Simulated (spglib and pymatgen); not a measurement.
TmBi: a form to analyse

An unreduced description of a crystal follows.

```cif
data_BiTm
_chemical_formula_sum 'Bi1 Tm1'
_space_group_name_H-M_alt 'P 1'
_space_group_IT_number 1
_cell_length_a 6.24008
_cell_length_b 4.41240
_cell_length_c 4.41240
_cell_angle_alpha 60.000
_cell_angle_beta 90.000
_cell_angle_gamma 135.000
loop_
_space_group_symop_operation_xyz
  'x, y, z'
loop_
_atom_site_label
_atom_site_type_symbol
_atom_site_fract_x
_atom_site_fract_y
_atom_site_fract_z
_atom_site_occupancy
Bi1 Bi 0.26729 0.13616 0.02534 1
Tm1 Tm 0.76729 0.13616 0.02534 1
```

Problem. Find the space group, the conventional cell and the occupied Wyckoff positions.

Solution. Cubic, point group m-3m, Pearson symbol cF8, rock salt structure; the primitive cell holds 2 atoms. Sites, in one of the equivalent choices of origin:

Space group Fm-3m (No. 225); a = b = c = 6.240 Å, α = β = γ = 90.00°

```tsv
atom	site	symmetry	x	y	z
Tm	4b	m-3m	0.5000	0.5000	0.5000
Bi	4a	m-3m	0.0000	0.0000	0.0000
```

Structure: Materials Project mp-23234, relaxed with DFT. (spglib and pymatgen; tolerance 0.01 Å.)
